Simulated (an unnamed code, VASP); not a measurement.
## AlTe (Al2Te2 monolayer) in two plane-wave programs

Aim: how closely do two programs agree when they are given the same cell, functional and k mesh? Of the first pair: The structure shown is the start of the unnamed-code relaxation below; VASP solves that cell, so the two are compared at the walk's first step.

Main program and level: unnamed code; plane waves, with VASP 6.6.1 beside it; PBEsol with D3(BJ).

### Step 1. The structure

The cell holds 4 atoms: 2 Te and 2 Al. Its edges and angles: a = 4.087 Å, b = 4.087 Å, c = 40.397 Å, α = 90.0°, β = 90.0°, γ = 120.0°. Vacuum lies along c.

### Step 2. The unnamed code: relaxation, PBEsol with D3(BJ)

The unnamed code runs on its default PAW (the set named soft_2) files.

The two programs are compared at the cell with which this relaxation starts, whose forces are those of its first step.

Contents of input.yaml:

```yaml
crystal:
  lattice:
    - [4.0872, 0.0, 0.0]
    - [-2.0436, 3.5396190303, 0.0]
    - [0.0, 0.0, 40.3968387889]
  atoms:
    - { symbol: Te, position: [0.3333333333, 0.6666666667, 0.4418662582] }
    - { symbol: Al, position: [0.0, 0.0, 0.4700471612] }
    - { symbol: Al, position: [0.0, 0.0, 0.5299528388] }
    - { symbol: Te, position: [0.3333333333, 0.6666666667, 0.5581337418] }
  periodic: [true, true, false]
kpoints:
  mp_grid: { grid: [12, 12, 1] }
hamiltonian:
  xc: pbesol
  dispersion: d3bj
scf:
  occupations: { method: fermi_dirac, width: 0.05 }
  convergence: { dr2_threshold: 1.0e-09 }
relax:
  f_tol: 0.004
  max_steps: 90
  cell: {}
output:
  write_potential: true
  write_density: true
  volumetric_format: npy
```

Run with:

```bash
$ dft run input.yaml --threads 2 --pin off --max-ram 3072MiB --backend cpu --events-out ev --progress --plain --runs-dir out
```

Numbers of over 12 decimals in the logs are rounded to 6 here.

The log of the run:

```text
Warning: relax.cell: scf.convergence.dr2_threshold = 1e-9 eV is looser than the 1.85187696828e-10 eV advised for a relaxation that steers and ends on the stress (1e-10 eV for each atom of the cell: 4, times the square of relax.cell.stress_2d_tol = 0.05 N/m over 14.7 Å (the atoms' height at the walk's start and 5 Å past either face), 3.402e-2 GPa, over a crystal's default 0.05). What an SCF threshold leaves in a stress goes as its square root, and in the free energy as the threshold itself, and one threshold admits the most on a small cell: [figures from the program's tests cut] Set scf.convergence.dr2_threshold to 1.85187696828e-10 eV or tighter. [rest of the remark cut]
Engine: dft, aarch64-unknown-linux-gnu
Pseudopotentials: kind: paw
Pseudopotential: Te, paw, valence charge 16, recommended cutoff 420 eV (normal), Te.paw
Pseudopotential: Al, paw, valence charge 3, recommended cutoff 420 eV (normal), Al.paw
Functional definition: PBEsol
  exchange = pbesol_x
  correlation = pbesol_c
Crystal: 4 atoms, lattice volume = 584.426 Å³
Basis set: ecut = 420 eV, 11367 PW (Γ), exchange–correlation on 60×60×576 points (8 copies of the dense FFT grid, shifted against one another)
Bands: 23, of which v1, the nominal top of the filled ones, is band 19 counted from 1 (18 counted from 0)
Symmetry: 12 space group operations
Space group: P-6m2 (ITA 187), of the structure as read, at distance tolerance 8.4e-5 Å
k-points: 19 of 144 (time reversal used)
Non-local potential: Te, projectors of the file, l = 0: 2, l = 1: 2, l = 2: 2, l = 3: 2
Non-local potential: Al, projectors of the file, l = 0: 2, l = 1: 2, l = 2: 1
PAW form: soft (Blöchl's): semilocal exchange-correlation on the pseudo side does not see the compensation charge
PAW frozen core: Te, regenerated for the run's functional, and the local potential with it (the file was generated under x = pbe(κ = 0.804, μ = 0.219515), c = pbe(β = 0.066725))
PAW frozen core: Al, regenerated for the run's functional, and the local potential with it (the file was generated under x = pbe(κ = 0.804, μ = 0.219515), c = pbe(β = 0.066725))
PAW one-centre angular grid: Te, 590 points (default); XC on 64 Gauss nodes
PAW one-centre angular grid: Al, 110 points (default); XC on 64 Gauss nodes
Initial density: superposition of atomic densities (neutral atoms: chi_scale 0, normalization atom), corrected by the library's trained network
Initial wavefunctions: pseudopotential atomic-orbital guess
Functional: x = pbesol(κ = 0.804, μ = 0.123457), c = pbesol(β = 0.046)
SCF iter   1: F=—  HF=-14853.991444 eV  |F-HF|=—  |Δ(HF+E_count)|=         —  Δρ=1.23e-3  dr2=2.02e-2  ethr=1.77e-3  ⟨swp⟩=14.5  Hψ=3428  notcnv=0
preconditioner: auto → Resta (q_TF=auto, 1.730 Å⁻¹)  ε∞=1.7  [insulator: Δε(μ)=1.302 eV  Ē_g=7.916 eV  σ=0.050 eV  W_gap=1.00  n_scr=22 (ndim 8)  ℏωp=6.5 eV  f_vac=0.772  D(μ)=0.00/eV (n_scr^D=0)  ε∞_Penn≈1.7  vacuum switching on, ρ_ref=4.5e-3 e/Å³]
SCF iter   2: F=—  HF=-14853.988714 eV  |F-HF|=—  |Δ(HF+E_count)|=   2.73e-3  Δρ=6.60e-4  dr2=6.23e-3  ethr=5.31e-5  ⟨swp⟩=4.3  Hψ=1283  notcnv=0
SCF iter   3: F=—  HF=-14853.988096 eV  |F-HF|=—  |Δ(HF+E_count)|=   6.18e-4  Δρ=3.35e-4  dr2=1.28e-3  ethr=1.64e-5  ⟨swp⟩=3.9  Hψ=988  notcnv=0
SCF iter   4: F=—  HF=-14853.988282 eV  |F-HF|=—  |Δ(HF+E_count)|=   1.85e-4  Δρ=1.33e-4  dr2=1.47e-4  ethr=3.38e-6  ⟨swp⟩=2.6  Hψ=617  notcnv=0
SCF iter   5: F=—  HF=-14853.988391 eV  |F-HF|=—  |Δ(HF+E_count)|=   1.09e-4  Δρ=3.83e-5  dr2=2.12e-5  ethr=3.86e-7  ⟨swp⟩=3.3  Hψ=784  notcnv=0
SCF iter   6: F=—  HF=-14853.988440 eV  |F-HF|=—  |Δ(HF+E_count)|=   4.88e-5  Δρ=4.58e-6  dr2=1.87e-7  ethr=5.57e-8  ⟨swp⟩=3.1  Hψ=723  notcnv=0
SCF iter   7: F=—  HF=-14853.988480 eV  |F-HF|=—  |Δ(HF+E_count)|=   4.06e-5  Δρ=9.31e-7  dr2=5.93e-9  ethr=4.92e-10  ⟨swp⟩=3.5  Hψ=983  notcnv=0
SCF iter   8: F=-14853.988480 eV  HF=-14853.988480 eV  |F-HF|=1.43e-9  |Δ(HF+E_count)|=   2.63e-8  Δρ=1.87e-7  dr2=2.35e-10  ethr=2.63e-12  ⟨swp⟩=12.2  Hψ=3282  notcnv=0
SCF 1 converged in 8 iterations: F = -14853.988480 eV  dr2 = 2.35e-10
  greatest PAW one-centre occupation: 0.998 electrons in one spin orbital (limit 2), on the Te atom at site 0 (counted from 0), in its partial waves of l = 2
[...]
preconditioner: auto → Resta (q_TF=auto, 1.741 Å⁻¹)  ε∞=1.7  [insulator: Δε(μ)=1.808 eV  Ē_g=7.785 eV  σ=0.050 eV  W_gap=1.00  n_scr=22 (ndim 8)  ℏωp=6.6 eV  f_vac=0.763  D(μ)=0.00/eV (n_scr^D=0)  ε∞_Penn≈1.7  vacuum switching on, ρ_ref=4.4e-3 e/Å³]
SCF iter   2: F=—  HF=-14854.162793 eV  |F-HF|=—  |Δ(HF+E_count)|=   2.18e-5  Δρ=1.42e-5  dr2=1.81e-6  ethr=2.28e-8  ⟨swp⟩=2.3  Hψ=586  notcnv=0
SCF iter   3: F=—  HF=-14854.162834 eV  |F-HF|=—  |Δ(HF+E_count)|=   4.04e-5  Δρ=8.11e-6  dr2=1.77e-6  ethr=4.76e-9  ⟨swp⟩=3.8  Hψ=1022  notcnv=0
SCF iter   4: F=—  HF=-14854.162833 eV  |F-HF|=—  |Δ(HF+E_count)|=   2.82e-7  Δρ=2.71e-6  dr2=4.19e-8  ethr=4.66e-9  ⟨swp⟩=2.3  Hψ=545  notcnv=0
SCF iter   5: F=—  HF=-14854.162833 eV  |F-HF|=—  |Δ(HF+E_count)|=   5.78e-9  Δρ=4.93e-7  dr2=1.42e-9  ethr=1.10e-10  ⟨swp⟩=4.1  Hψ=956  notcnv=0
SCF iter   6: F=-14854.162833 eV  HF=-14854.162833 eV  |F-HF|=1.04e-9  |Δ(HF+E_count)|=   2.65e-9  Δρ=1.08e-7  dr2=1.19e-10  ethr=2.63e-12  ⟨swp⟩=10.8  Hψ=2899  notcnv=0
SCF 5 converged in 6 iterations: F = -14854.162833 eV  dr2 = 1.19e-10
relax step   5: F+E_penalty+E_count = -14854.16283344 eV  Δ(F+E_penalty+E_count) = -4.646e-5 eV  max|allowed force component| = 3.266e-3 eV/Å  Δτ_max = 0.0017 Å  P = -0.003 N/m  Ω = 562.820 Å³  energy of the carried Pulay correction = +7.958e-4 eV  fix = [c, alpha, beta]  reactions: c -0.000 N/m  (6 SCF iters, accepted)
Basis set: ecut = 420 eV, 11079 PW (Γ), exchange–correlation on 54×54×576 points (8 copies of the dense FFT grid, shifted against one another)
Initial wavefunctions: pseudopotential atomic-orbital guess (no wavefunctions were taken with the density)
iter 1 solved again at ethr=5.13e-7 eV; its pass at ethr=3.10e-3 eV (dr2=1.95e-4 eV) is discarded
SCF iter   1: F=—  HF=-14854.162142 eV  |F-HF|=—  |Δ(HF+E_count)|=         —  Δρ=1.39e-5  dr2=1.70e-7  ethr=5.13e-7  ⟨swp⟩=5.4  Hψ=5008  notcnv=0
eigensolver tolerance schedule: the retry pair's looser diagonalisation over-reported the residual by 1144.81 of it (diagonalisation noise at 0.23 of the residual, at the tolerance the schedule requests for it); recorded, not acted on — ethr = c·dr2/N_el stays at c = 1.0e-1
SCF iter   2: F=—  HF=-14854.162127 eV  |F-HF|=—  |Δ(HF+E_count)|=   1.55e-5  Δρ=6.73e-6  dr2=8.63e-8  ethr=4.47e-10  ⟨swp⟩=4.3  Hψ=1134  notcnv=0
SCF iter   3: F=—  HF=-14854.162127 eV  |F-HF|=—  |Δ(HF+E_count)|=   1.19e-7  Δρ=2.61e-6  dr2=1.37e-7  ethr=2.27e-10  ⟨swp⟩=3.9  Hψ=1017  notcnv=0
SCF iter   4: F=—  HF=-14854.162127 eV  |F-HF|=—  |Δ(HF+E_count)|=   1.30e-8  Δρ=9.72e-7  dr2=1.13e-9  ethr=2.27e-10  ⟨swp⟩=2.4  Hψ=583  notcnv=0
SCF iter   5: F=-14854.162127 eV  HF=-14854.162127 eV  |F-HF|=1.09e-11  |Δ(HF+E_count)|=   2.52e-9  Δρ=1.71e-7  dr2=7.31e-11  ethr=2.63e-12  ⟨swp⟩=16.6  Hψ=3707  notcnv=0
SCF 6 converged in 5 iterations: F = -14854.162127 eV  dr2 = 7.31e-11
relax step   6: F+E_penalty+E_count = -14854.16212703 eV  Δ(F+E_penalty+E_count) = +7.064e-4 eV  max|allowed force component| = 3.240e-3 eV/Å  Δτ_max = 0.0000 Å  P = -0.009 N/m  Ω = 562.820 Å³  fix = [c, alpha, beta]  reactions: c -0.000 N/m  stress off target by 8.96e-3 N/m on what of the cell is left free  SCF on the basis re-selected at this cell (its energy is not comparable with the rows above)  (5 SCF iters)
basis re-selected at this cell: Δ(F+E_penalty+E_count) = +7.064e-4 eV, ΔP = -0.006 N/m vs the last step (what re-selecting the basis moved, of the pressure what is left beyond the Pulay correction that the steps carried, after the strain that the cell walked since its last selection, with what the two solves' SCF thresholds leave and, on support functions, any second-order correction that the steps lacked; it is no measure of the basis error at this ecutwfc). The dense FFT grid was sized anew with the basis: this SCF ran on 27×27×288 points, the steps before it on 30×30×288, so part of this shift can come from that change (see relax.cell in the input reference). [rest of the remark cut]
WARN: The output density's exchange-correlation potential varies sharply where the density is thin. Do not read a vacuum level from v_tot or v_xc, or from such a field of the output density. On a cell that repeats whose density bears no net charge and no dipole along the vacuum's axis use v_es (v_loc + v_h of the components); under efield.dipole_correction with no amplitude use v_es + v_field, which holds any externa [...]
SCF converged after 5 iterations
Free energy (F): -14854.162127 eV
Harris-Foulkes:  -14854.162127 eV  (|F-HF|=1.09e-11)
Internal energy: -14854.162127 eV  (E = F + TS)
E sigma→0 (E₀):  -14854.162127 eV
Fermi energy:    -4.490634 eV
--- Per-component energies (eV) ---
  E_band       = -1000.301895
  E_kinetic    = 406.235140
  E_local      = -71485.894736  (includes V_loc(G=0)·N_el)
  E_nonlocal   = -593.530546
  E_hartree    = 35853.469520
  E_xc         = -324.096416
  E_vxc        = -264.769327  (∫ρ·V_xc dr)
  E_paw        = -10079.826875  (= ΣΔE_a)
  E_vpaw       = -769.281213  (= ΣTr[D̂ρ^β])
  E_aug_tail   = -0.000366  (compensation charges beyond the density's cutoff)
  E_ewald      = 31369.550724
  E_disp       = -0.856479  (pairwise vdW)
  E_core_change = 0.787908  (= ΣΔE_core)
  E_smearing   = -0.000000  (= −TS)
  E_closure    = -0.000000  (closes the sum)
  Σ components = -14854.162127   (vs F -14854.162127, Δ=0.00e0)
--- Forces (eV/Å), atoms counted from 1 ---
  atom   1  Te     0.00000000    -0.00000000    -0.00012479
  atom   2  Al     0.00000000    -0.00000000     0.00324010
  atom   3  Al     0.00000000    -0.00000000    -0.00324010
  atom   4  Te     0.00000000    -0.00000000     0.00012479
  max |Σ_I F_I| component: 2.25e-16 eV/Å
--- 2D stress c σ (N/m, compression-positive) ---
       -0.008962       0.000000       0.000000
        0.000000      -0.008962       0.000000
        0.000000       0.000000      -0.000000
  P = ½ c Tr σ = -0.0090 N/m
--- Band table (eV; the first three rows and the last of 19) ---
  k-point 0: bands = [... 15 lower, -5.7222, -5.6042, -5.6042, -5.5488, -2.5355, -2.2809, -1.4682, -1.4682]
  k-point 1: bands = [... 15 lower, -6.1473, -5.8482, -5.7195, -5.4653, -2.1072, -2.0324, -1.5188, -1.3159]
  k-point 2: bands = [... 15 lower, -7.0902, -6.1480, -5.9990, -5.4471, -2.5490, -1.8851, -1.0220, -0.8565]
  k-point 18: bands = [... 15 lower, -8.7370, -7.3326, -6.7309, -6.6021, -3.6286, -2.1053, -1.3972, -0.8265]
  the weakly bound empty levels are not read free of the cell's end (no_gap_told)
--- Relaxed structure (5 steps of the walk, 5 accepted, 1 SCFs on fresh bases) ---
  F+E_penalty+E_count = -14854.16212703 eV   max|allowed force component| = 3.240e-3 eV/Å   (the final SCF, on the basis selected at the relaxed cell)
  cell:  # Å, volume = 562.8200 Å³
    - [4.010936, 0, 0]
    - [-2.005468, 3.473573, 0]
    - [0, 0, 40.3968387889]
  atoms:
    - { symbol: Te, position: [0.333333, 0.666667, 0.436421] }
    - { symbol: Al, position: [2.8065399949422585e-19, -2.7755575615628914e-17, 0.468513] }
    - { symbol: Al, position: [-2.8065399949421815e-19, -2.7755575615628914e-17, 0.531487] }
    - { symbol: Te, position: [0.333333, 0.666667, 0.563579] }
```

Run time: 74 s. Hardware: 2 threads of Arm Neoverse V1, shared host; peak memory 0.75 GiB.

(Continued in part 2 of 2.)

[Lines on the potential files, build, host, timing and source positions are cut from VASP's logs without a mark.]

[Logs are printed without paths, hosts, clocks, repeated set-up lines and the standing remarks that a program may print on its own settings, such as how far it seeks lower states.]

[Hosts, paths, dates, database ids (printed as entryN), source tags and the programs' standing remarks are cut or masked in the printed files.]

[VASP runs that did not converge can be left out without a line of their own.]
